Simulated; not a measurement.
## How a calculation on the (001) slab of ZrC (cut from a parent of space group no. 225; 8 atoms in the cell) responds to its settings

```yaml
crystal:
  lattice:
    - [3.39882, 0.00000, 0.00000]
    - [-3.39882, 3.39882, 0.00000]
    - [0.00000, 0.00000, 19.06930]
  atoms:
    - { symbol: C, position: [0.00000, 0.50000, 0.43821] }
    - { symbol: C, position: [0.00000, 0.00000, 0.31464] }
    - { symbol: C, position: [0.00000, 0.50000, 0.68536] }
    - { symbol: C, position: [0.00000, 0.00000, 0.56178] }
    - { symbol: Zr, position: [0.00000, 0.00000, 0.43821] }
    - { symbol: Zr, position: [0.00000, 0.50000, 0.31464] }
    - { symbol: Zr, position: [0.00000, 0.00000, 0.68536] }
    - { symbol: Zr, position: [0.00000, 0.50000, 0.56178] }
```

Base run A: PBE, self-consistent single point.

Its settings: kpoints.mp_grid.grid = 11 11 1; hamiltonian.xc = pbe; hamiltonian.pseudopotentials = {kind: paw} (the program's default PAW files); scf.occupations.method = fermi_dirac; scf.occupations.width = 0.1 eV.

The starting cell comes from a database of computed structures (which also holds hypothetical and non-ambient phases and stackings), without a prior relaxation at this level. The slab is cut from that crystal, and its faces are unrelaxed. Its lattice was rescaled in the plane by a random factor within 2.5 % of one. Spin polarisation is off, though cut faces can carry moments; the slab shows no gap. In the base run, forces exceed 1 eV/Å.

A dash stands where there is no value to compare (another energy zero or no entropy term, no result, no spin, no clean gap, or a mesh too coarse for one). 

| run | change | largest force (eV/Å) | dispersion energy (eV/atom) |
|---|---|---|---|
| A | base | 1.371 | – |
| B | hamiltonian.dispersion: default → d3bj [PBE-D3BJ] | 1.508 | -0.285 |
| C | hamiltonian.dispersion: default → d3bjatm [PBE-D3BJ-ATM] | 1.502 | -0.273 |
| D | hamiltonian.dispersion: default → d4 [PBE-D4] | 1.451 | -0.185 |
| E | hamiltonian.xc: pbe → r2scan; hamiltonian.dispersion: default → d4 [r2SCAN-D4] | 1.320 | -0.062 |

Run B against A: The largest force goes from 1.371 to 1.508 eV/Å.

Run E against A: The largest force goes from 1.371 to 1.320 eV/Å.

Keys are those of the program.
